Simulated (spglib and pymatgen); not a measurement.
```cif
data_H2Co2O10P2Zn2
_chemical_formula_sum 'Zn2 Co2 H2 P2 O10'
_space_group_name_H-M_alt 'P-1'
_space_group_IT_number 2
_space_group_name_Hall '-P 1'
_cell_length_a 5.24227
_cell_length_b 5.54404
_cell_length_c 7.37948
_cell_angle_alpha 94.609
_cell_angle_beta 100.060
_cell_angle_gamma 92.984
loop_
_atom_site_label
_atom_site_type_symbol
_atom_site_symmetry_multiplicity
_atom_site_Wyckoff_symbol
_atom_site_fract_x
_atom_site_fract_y
_atom_site_fract_z
_atom_site_occupancy
Zn1 Zn 2 i 0.61620 0.20670 0.63490 1
Co1 Co 1 a 0.00000 0.00000 0.00000 1
Co2 Co 1 c 0.00000 0.50000 0.00000 1
H1 H 2 i 0.10030 0.26140 0.72360 1
P1 P 2 i 0.55610 0.29900 0.21780 1
O1 O 2 i 0.62160 0.55300 0.32010 1
O2 O 2 i 0.04770 0.77450 0.21630 1
O3 O 2 i 0.27220 0.27430 0.11830 1
O4 O 2 i 0.58920 0.11080 0.36450 1
O5 O 2 i 0.74230 0.25050 0.08360 1
```

Problem. Compute the powder pattern for Co Kα radiation (λ = 1.79026 Å).

Solution. Simulated powder pattern, Co Kα, λ = 1.79026 Å (kinematic, ideal powder, no thermal factors, no anomalous dispersion; the 30 strongest lines at most, above 1 %, up to 2θ = 90°):

| 2θ (°) | I/Imax (%) | hkl |
|---|---|---|
| 14.21 | 25 | (001) |
| 20.02 | 11 | (100) |
| 22.42 | 100 | (-1 0 1) |
| 22.48 | 7.6 | (0 -1 1) |
| 26.56 | 19 | (1 -1 0) |
| 26.68 | 40 | (101) |
| 28.45 | 14 | (110) |
| 29.31 | 18 | (-1 1 1) |
| 32.00 | 10 | (-1 0 2) |
| 32.92 | 33 | (0 -1 2) |
| 35.88 | 16 | (012) |
| 36.64 | 21 | (1 1 -2) |
| 38.16 | 24 | (102) |
| 40.68 | 10 | (200) |
| 41.93 | 17 | (021)+(1 -2 0) |
| 43.57 | 16 | (003) |
| 43.88 | 8.6 | (2 -1 0) |
| 44.48 | 25 | (120) |
| 44.56 | 16 | (1 -2 1) |
| 45.90 | 8.3 | (0 -2 2) |
| 49.37 | 7.9 | (1 2 -2) |
| 49.95 | 11 | (-1 1 3) |
| 50.40 | 6.3 | (022) |
| 51.45 | 9.4 | (-1 2 2) |
| 54.70 | 6.4 | (2 -2 0) |
| 57.86 | 11 | (2 2 -1) |
| 59.22 | 6.3 | (-1 0 4) |
| 64.99 | 11 | (2 -2 2) |
| 69.43 | 7.3 | (-2 2 3) |
| 72.33 | 8.4 | (222) |

The structure is the DFT-relaxed one (GGA, GGA+U or r2SCAN) of Materials Project entry mp-561632. By spglib and pymatgen, symprec 0.01 Å.
